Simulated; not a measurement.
AlF, charge +1, doublet, geometry from GFN2-xTB (such geometries of metal compounds can be far from the true shape) (a state made from the parent by changing its charge; the spin is typed, not shown lowest); B3LYP/cc-pVTZ.

The input:
Input for the program:
```yaml
crystal:
  periodic: [false, false, false]
  atoms:
    - {symbol: Al, position_ang: [-0.00000000, -0.00000000, -0.66021497]}
    - {symbol: F, position_ang: [0.00000000, 0.00000000, 0.95364384]}
basis:
  gaussian:
    orbitals: cc-pVTZ
hamiltonian:
  xc: b3lyp
total_charge: 1
magnetization: {spin_polarized: true, initial_magnetization: 1}
```

Task: Predict the main parts of the log of this run.

Result: 
```
Functional definition: B3LYP
431 factors; their error is unknown
mean field evaluation 1: about -9289.4681 eV, gradient 8.1e1 eV
mean field evaluation 2: about -9038.4980 eV, gradient 1.8e2 eV
mean field evaluation 4: about -9307.4757 eV, gradient 4.0e0 eV
mean field evaluation 8: about -9307.5386 eV, gradient 1.4e-1 eV
mean field evaluation 16: about -9307.5510 eV, gradient 6.3e-6 eV
mean field -9307.55104321 eV, -342.0461919533 hartree, gradient 6.4e-6 eV, S^2 0.750873; 0 other end points of the search recorded, 0 dependent functions left out
reference -9307.55121976 eV, -342.0461984416 hartree; 11, 10 occupied and 53, 54 virtual orbitals, 431 factors
Total energy: -9307.55121976 eV, -342.0461984416 hartree
```
